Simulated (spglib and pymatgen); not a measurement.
Space group P6₃/mmc (No. 194); a = 8.4922 Å, b = 8.4922 Å, c = 8.4750 Å, α = 90.00°, β = 90.00°, γ = 120.00°

| atom | site | symmetry | x | y | z |
|---|---|---|---|---|---|
| Dy | 2b | -6m2 | 0.0000 | 0.0000 | 0.2500 |
| Dy | 2d | -6m2 | 0.6667 | 0.3333 | 0.2500 |
| Nb | 4f | 3m. | 0.3333 | 0.6667 | 0.0991 |
| Fe | 6g | .2/m. | 0.5000 | 0.5000 | 0.5000 |
| Fe | 12j | m.. | 0.0284 | 0.3582 | 0.2500 |
| Fe | 12k | .m. | 0.3259 | 0.1630 | 0.0116 |

**Question.** Decompose the zone-centre vibrations into irreducible representations and say which are IR or Raman active.

**Answer.** Point group 6/mmm, 38 atoms in the primitive cell, 114 modes. Γ = 5A1g + 3A2g + 6B1g + 2B2g + 6E1g + 10E2g + 3A1u + 8A2u + 4B1u + 7B2u + 13E1u + 9E2u. Acoustic: A2u + E1u. IR active: 7A2u + 12E1u. Raman active: 5A1g + 6E1g + 10E2g. Silent: 3A2g + 6B1g + 2B2g + 3A1u + 4B1u + 7B2u + 9E2u. (Labels as in phonopy's character tables, standard setting.)

Structure: Materials Project mp-1197659, relaxed with DFT. By spglib and pymatgen, symprec 0.01 Å.
